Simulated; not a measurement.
**Refining one setting for CrI3 (R-3, 8 atoms in the cell)**

```yaml
crystal:
  lattice:
    - [3.28532, 1.89678, 6.04282]
    - [-3.28532, 1.89678, 6.04282]
    - [0.00000, -3.79357, 6.04282]
  atoms:
    - { symbol: Cr, position: [0.33333, 0.33333, 0.33333], spin: 3.0 }
    - { symbol: Cr, position: [0.66667, 0.66667, 0.66667], spin: 3.0 }
    - { symbol: I, position: [0.08800, 0.75500, 0.42100] }
    - { symbol: I, position: [0.42100, 0.08800, 0.75500] }
    - { symbol: I, position: [0.75500, 0.42100, 0.08800] }
    - { symbol: I, position: [0.91200, 0.24500, 0.57900] }
    - { symbol: I, position: [0.57900, 0.91200, 0.24500] }
    - { symbol: I, position: [0.24500, 0.57900, 0.91200] }
```
(The spins are starting values, not results.)

Method: PBE (plane waves, PAW).

The starting cell was generated: these elements placed on a structure prototype, without a prior relaxation; it need not be a known phase or ordering of this composition. The magnetic order is the one reached from the typed start; others were not searched systematically. In the base run, with a pressure of about 5 GPa the cell is away from its equilibrium volume at this level. The program's pressure includes its estimate of the finite-basis (Pulay) stress.

Held fixed: hamiltonian.xc = pbe; hamiltonian.pseudopotentials = {kind: paw} (the program's default PAW files); magnetization.spin_polarized = true; scf.occupations.method = methfessel_paxton; scf.occupations.width = 0.136 eV.

ΔF is the free energy per atom less that of the last row (8 8 8).

The series runs over kpoints.mp_grid.grid = 1 1 1; 2 2 2; 3 3 3; 4 4 4; 5 5 5; 6 6 6; 7 7 7; 8 8 8.

Problem. From which setting on does the energy stay within 0.5 meV/atom of the last one?

Solution. From kpoints.mp_grid.grid = 4 4 4 on; the one before it is off by 0.65 meV/atom.

```csv
kpoints.mp_grid.grid,ΔF (meV/atom),pressure (GPa),largest force (eV/Å),size of the net moment (μB/atom),k-points,iterations,rough core time (s)
1 1 1,238.3,8.12,0.992,0.75,1,12,5
2 2 2,8.8,5.34,0.653,0.75,4,12,10
3 3 3,0.65,5.20,0.671,0.75,6,13,20
4 4 4,0.11,5.17,0.670,0.75,14,13,40
5 5 5,0.02,5.17,0.670,0.75,23,12,70
6 6 6,0.00,5.17,0.670,0.75,40,12,100
7 7 7,0.00,5.17,0.670,0.75,60,12,200
8 8 8,0.00,5.17,0.670,0.75,90,12,300
```

Keys are those of the program.
